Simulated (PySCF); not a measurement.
Gas-phase reaction: 2 GeI2 + 3 GeH4 = GeI4 + 2 Ge2H6

Method: PySCF energies plus ideal-gas RRHO corrections (1 bar). † marks an energy on the PBE0/def2-TZVP geometry and frequencies. MP2 and CCSD(T) freeze the core. All species are closed-shell singlets. B3LYP is the form with VWN-RPA correlation. I: scalar-relativistic def2 core potential, no spin-orbit coupling. Ge: all electrons, no relativistic terms. MP2 isn't extrapolated to the basis-set limit; its ΔH°(298 K) is -158.1 kJ in def2-SVP and -193.3 kJ in def2-TZVPP. CCSD(T) isn't extrapolated to the basis-set limit. The harmonic model lacks anharmonicity and excited electronic states, which grow with temperature; levels with a mode under 35 cm⁻¹ are left out. Internal rotation in Ge2H6 is treated as a harmonic vibration of one conformer, which makes the entropy rough. Soft modes under 120 cm⁻¹ make the harmonic entropy rough for GeI2, GeI4.

```json
[
 {"level": "B3LYP/def2-TZVP†", "ΔE electronic, kJ": "-67", "ΔH°(298 K), kJ": "-59", "ΔS°(298 K), J/K": "-291", "ΔG°(1200 K), kJ": "265"},
 {"level": "CCSD(T)/def2-SVP†", "ΔE electronic, kJ": "-129", "ΔH°(298 K), kJ": "-121", "ΔS°(298 K), J/K": "-291", "ΔG°(1200 K), kJ": "203"},
 {"level": "HF/def2-TZVP†", "ΔE electronic, kJ": "-101", "ΔH°(298 K), kJ": "-93", "ΔS°(298 K), J/K": "-291", "ΔG°(1200 K), kJ": "231"},
 {"level": "M06-2X/def2-TZVP†", "ΔE electronic, kJ": "-137", "ΔH°(298 K), kJ": "-129", "ΔS°(298 K), J/K": "-291", "ΔG°(1200 K), kJ": "195"},
 {"level": "MP2/def2-SVP†", "ΔE electronic, kJ": "-166", "ΔH°(298 K), kJ": "-158", "ΔS°(298 K), J/K": "-291", "ΔG°(1200 K), kJ": "166"},
 {"level": "MP2/def2-TZVPP†", "ΔE electronic, kJ": "-201", "ΔH°(298 K), kJ": "-193", "ΔS°(298 K), J/K": "-291", "ΔG°(1200 K), kJ": "131"},
 {"level": "PBE/def2-TZVP†", "ΔE electronic, kJ": "-102", "ΔH°(298 K), kJ": "-94", "ΔS°(298 K), J/K": "-291", "ΔG°(1200 K), kJ": "231"},
 {"level": "PBE0/def2-QZVP†", "ΔE electronic, kJ": "-136", "ΔH°(298 K), kJ": "-128", "ΔS°(298 K), J/K": "-291", "ΔG°(1200 K), kJ": "196"},
 {"level": "PBE0/def2-SVP†", "ΔE electronic, kJ": "-137", "ΔH°(298 K), kJ": "-128", "ΔS°(298 K), J/K": "-291", "ΔG°(1200 K), kJ": "196"},
 {"level": "r2SCAN/def2-TZVP†", "ΔE electronic, kJ": "-146", "ΔH°(298 K), kJ": "-138", "ΔS°(298 K), J/K": "-291", "ΔG°(1200 K), kJ": "187"},
 {"level": "LDA/def2-TZVP†", "ΔE electronic, kJ": "-177", "ΔH°(298 K), kJ": "-169", "ΔS°(298 K), J/K": "-291", "ΔG°(1200 K), kJ": "155"}
]
```
ΔH° is lowest at MP2/def2-TZVPP† and highest at B3LYP/def2-TZVP†. No reference value is set beside these.
